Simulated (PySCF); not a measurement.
Gas-phase reaction: 2 ethylsilane = CH3SiH3 + (CH3)3SiH

Computed with PySCF and rigid-rotor harmonic-oscillator thermochemistry at 1 bar. † marks an energy on the PBE0/def2-TZVP geometry and frequencies; other levels use their own. CCSD(T) freezes the core. 6-31G* has spherical d functions here. All species are closed-shell singlets. B3LYP is the form with VWN-RPA correlation. CCSD(T) isn't extrapolated to the basis-set limit. The harmonic model lacks anharmonicity and excited electronic states, which grow with temperature; levels with a mode under 35 cm⁻¹ are left out. Internal rotation in ethylsilane, CH3SiH3, (CH3)3SiH is treated as a harmonic vibration of one conformer, which makes the entropy rough.

ΔH° and ΔS° at 298 K: B3LYP/6-31G* -87 kJ, -8 J/K; BLYP/def2-TZVP† -101 kJ, -9 J/K; CCSD(T)/def2-SVP† -76 kJ, -9 J/K; HF/6-31G* -85 kJ, -8 J/K.

### Question
With the heat capacities included, give log10 K (1 bar) at 500, 600, 1000, 1400, 1800 K from B3LYP/6-31G*, BLYP/def2-TZVP†, CCSD(T)/def2-SVP†, HF/6-31G*.

### Answer
| T (K) | B3LYP/6-31G* | BLYP/def2-TZVP† | CCSD(T)/def2-SVP† | HF/6-31G* |
|---|---|---|---|---|
| 500 | 8.7 | 10.1 | 7.5 | 8.6 |
| 600 | 7.3 | 8.4 | 6.2 | 7.1 |
| 1000 | 4.3 | 5.0 | 3.7 | 4.3 |
| 1400 | 3.1 | 3.6 | 2.6 | 3.1 |
| 1800 | 2.4 | 2.8 | 2.0 | 2.4 |
